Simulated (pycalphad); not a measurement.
Effect of Sn content in Al-Zn-Sn

Source of the numbers: pycalphad with the COST 507 light-alloy database (1999); pressure 1 atm. These are 1990s assessments: newer ones move some temperatures and phases. Phase fractions are per mole of atoms.

```
alloy                      liquidus (K)  first solid  solidus (K)                phases at 380 K
-------------------------  ------------  -----------  -----------  -----------------------------
Al-1.374Zn-1.85Sn (wt.%)            928          fcc          498  fcc 1.00, bct (Sn) under 0.01
Al-1.364Zn-2.776Sn (wt.%)           927          fcc          498        fcc 0.99, bct (Sn) 0.01
Al-1.354Zn-3.688Sn (wt.%)           926          fcc          498        fcc 0.99, bct (Sn) 0.01
Al-1.335Zn-5.435Sn (wt.%)           923          fcc          498        fcc 0.99, bct (Sn) 0.01
Al-1.281Zn-10.47Sn (wt.%)           916          fcc          498        fcc 0.97, bct (Sn) 0.03
Al-1.248Zn-13.59Sn (wt.%)           911          fcc          498        fcc 0.97, bct (Sn) 0.03
```
